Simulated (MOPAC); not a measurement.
Input for MOPAC: PM6 on H2I2Si (SMILES I[SiH2]I), a point of a bond scan (R = 1.620 Å).

```
PM6 1SCF PRECISE CHARGE=0 THREADS=1
H2I2Si

Si    -0.01220099 1    -1.17808406 1     0.03943979 1
I      2.02978943 1     0.17319391 1     0.01774177 1
I     -2.02578381 1     0.21357461 1    -0.03068998 1
H     -0.03716086 1    -2.04019417 1     1.41073048 1
H     -0.00659228 1    -2.04373402 1    -1.15197011 1
```

It printed:

```
*******************************************************************************
 **                                                                           **
 **                              MOPAC v23.2.5                                **
 **                                                                           **
 *******************************************************************************
 ** MOPAC's Digital Object Identifier: https://doi.org/10.5281/zenodo.6511958 **
 **                                                                           **
 ** Please cite the open-source release paper for use of this MOPAC version:  **
 ** J. E. Moussa and J. J. P. Stewart (2026)                                  **
 ** MOPAC: An open-source semiempirical molecular orbital program             **
 ** J. Open Source Softw., 11(119), 8025, https://doi.org/10.21105/joss.08025 **
 *******************************************************************************

                              PM6 CALCULATION RESULTS

 *******************************************************************************
 *  PM6        - The PM6 Hamiltonian to be used
 *
 *
 *
 *                 CHARGE ON SYSTEM = 0
 *
 *
 *
 *  PRECISE    - TIGHTER CRITERIA TO BE USED
 *  1SCF       - DO 1 SCF AND THEN STOP
 *  THREADS=1  - MULTI-THREADING NOT USED
 *  T=         - A TIME OF 172800.0 SECONDS REQUESTED
 *  DUMP=N     - RESTART FILE WRITTEN EVERY 7200.0 SECONDS REQUESTED
 *******************************************************************************
PM6 1SCF PRECISE CHARGE=0 THREADS=1
 H2I2Si

   ATOM   CHEMICAL          X               Y               Z
  NUMBER   SYMBOL      (ANGSTROMS)     (ANGSTROMS)     (ANGSTROMS)

     1      Si         -0.01220099  *  -1.17808406  *   0.03943979  *
     2       I          2.02978943  *   0.17319391  *   0.01774177  *
     3       I         -2.02578381  *   0.21357461  *  -0.03068998  *
     4       H         -0.03716086  *  -2.04019417  *   1.41073048  *
     5       H         -0.00659228  *  -2.04373402  *  -1.15197011  *



          CARTESIAN COORDINATES

    NO.       ATOM           X           Y           Z

     1        Si         -0.0122     -1.1781      0.0394
     2         I          2.0298      0.1732      0.0177
     3         I         -2.0258      0.2136     -0.0307
     4         H         -0.0372     -2.0402      1.4107
     5         H         -0.0066     -2.0437     -1.1520

 General Reference for PM6:
 "Optimization of Parameters for Semiempirical Methods V: Modification of NDDO Approximations
 and Application to 70 Elements", J. J. P. Stewart, J. Mol. Mod., 13, 1173-1213 (2007)
 URL: https://link.springer.com/article/10.1007/s00894-007-0233-4

           Empirical Formula: H2 Si I2  =     5 atoms



      MOLECULAR POINT GROUP   :   C2v


      RHF CALCULATION, NO. OF DOUBLY OCCUPIED LEVELS = 10


 -------------------------------------------------------------------------------
 PM6 1SCF PRECISE CHARGE=0 THREADS=1
 H2I2Si



     1SCF WAS SPECIFIED, SO BFGS WAS NOT USED
     SCF FIELD WAS ACHIEVED


                              PM6 CALCULATION
                                                       MOPAC v23.2.5 Linux




          FINAL HEAT OF FORMATION =         -0.43043 KCAL/MOL =      -1.80092 KJ/MOL


          COSMO AREA              =        140.99 SQUARE ANGSTROMS
          COSMO VOLUME            =        137.30 CUBIC ANGSTROMS

          IONIZATION POTENTIAL    =          9.744927 EV
          HOMO LUMO ENERGIES (EV) =         -9.745 -2.171
          NO. OF FILLED LEVELS    =         10
          MOLECULAR WEIGHT        =        283.9103         POINT GROUP:  C2v

          MOLECULAR DIMENSIONS (Angstroms)

            Atom       Atom       Distance
            I     3    I     2     4.05606
            H     4    I     2     2.64554
            H     5    H     4     2.16580


          SCF CALCULATIONS        =          1





   ATOM   CHEMICAL          X               Y               Z
  NUMBER   SYMBOL      (ANGSTROMS)     (ANGSTROMS)     (ANGSTROMS)

     1      Si         -0.01220099  *  -1.17808406  *   0.03943979  *
     2       I          2.02978943  *   0.17319391  *   0.01774177  *
     3       I         -2.02578381  *   0.21357461  *  -0.03068998  *
     4       H         -0.03716086  *  -2.04019417  *   1.41073048  *
     5       H         -0.00659228  *  -2.04373402  *  -1.15197011  *

                             CARTESIAN COORDINATES

   1   Si       -0.012200990    -1.178084060     0.039439790
   2    I        2.029789430     0.173193910     0.017741770
   3    I       -2.025783810     0.213574610    -0.030689980
   4    H       -0.037160860    -2.040194170     1.410730480
   5    H       -0.006592280    -2.043734020    -1.151970110


           Empirical Formula: H2 Si I2  =     5 atoms



      MOLECULAR POINT GROUP   :   C2v


                  EIGENVALUES
 -21.91710 -21.23709 -18.44253 -13.04401 -11.89973 -11.09531 -10.18382 -10.17900
 -10.04184  -9.74493  -2.17075  -1.60608  -0.02930   0.02416   0.62747   0.62986
   0.95486   2.84629   3.51745 110.68606 111.12249 111.19687 111.80534 111.85636
 111.93322 111.93525 112.15992 112.32999 112.51766


              NET ATOMIC CHARGES AND DIPOLE CONTRIBUTIONS

  ATOM NO.   TYPE          CHARGE      No. of ELECS.   s-Pop       p-Pop       d-Pop
    1         Si           0.360702        3.6393     1.23000     1.94087     0.46843
    2          I          -0.229447        7.2294     1.91499     5.31193     0.00252
    3          I          -0.229447        7.2294     1.91499     5.31193     0.00252
    4          H           0.056631        0.9434     0.94337
    5          H           0.041561        0.9584     0.95844
 DIPOLE           X         Y         Z       TOTAL
 POINT-CHG.    -0.037    -3.430     0.236     3.439
 HYBRID         0.017     1.533    -0.118     1.537
 SUM           -0.020    -1.898     0.118     1.901


          ATOMIC ORBITAL ELECTRON POPULATIONS

     Atom    s        px        py        pz      x^2-y^2     xz        z^2       yz        xy
    1 Si   1.23000   0.49338   0.62560   0.82188   0.08207   0.03381   0.08262   0.20606   0.06387
    2  I   1.91499   1.58031   1.79055   1.94107   0.00062   0.00031   0.00039   0.00018   0.00103
    3  I   1.91499   1.58894   1.78233   1.94066   0.00060   0.00031   0.00039   0.00019   0.00104
    4  H   0.94337
    5  H   0.95844

 **********************
 *                    *
 * JOB ENDED NORMALLY *
 *                    *
 **********************




 == MOPAC DONE ==
```

The run finished.

Cost: roughly 0.020 core-seconds.
